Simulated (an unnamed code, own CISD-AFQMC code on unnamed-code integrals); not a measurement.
HBCl, SMILES `[BH-]Cl` (lower singlet) (charge -1, multiplicity 1). This singlet lies 0.53 eV below the relaxed triplet at the level composite: frozen-core CCSD(T) with HF/aug-cc-pVQZ and the correlation energy extrapolated as X^-3 from aug-cc-pVTZ and aug-cc-pVQZ, plus CCSDT(Q) minus CCSD(T) in aug-cc-pVDZ // PBE0-D3(BJ)/def2-TZVPD (unnamed code).

Z-matrix (Å, degrees):
```
B
H 1 1.2420
Cl 1 1.9037 2 99.10
```
Charge -1, spin multiplicity 1.

Frozen-core energies in aug-cc-pVDZ from the unnamed code at a geometry from PBE0-D3(BJ)/def2-TZVPD; the HF reference has <S^2> = 0.00 (restricted, and unstable towards unrestricted orbitals) and the T1 diagnostic is 0.014.

```tsv
level	energy (Ha)
HF	-484.72288
MP2	-484.96457
CCSD	-484.99437
CCSD(T)	-485.00350
```

Question: Estimate the energies of CCSDT, phaseless AFQMC, CISD trial (own CISD-AFQMC code on the unnamed code integrals; ±0.34 mHa) and CCSDT(Q), and give each level's difference from CCSDT(Q).

Answer: 
```tsv
level	energy (Ha)	difference from CCSDT(Q) (mHa)
MP2	-484.96457	40.59
CCSD	-484.99437	10.79
CCSD(T)	-485.00350	1.67
CCSDT	-485.00449	0.67
phaseless AFQMC, CISD trial (own CISD-AFQMC code on the unnamed code integrals; ±0.34 mHa)	-485.00517	0.00
CCSDT(Q)	-485.00516	0.00
```
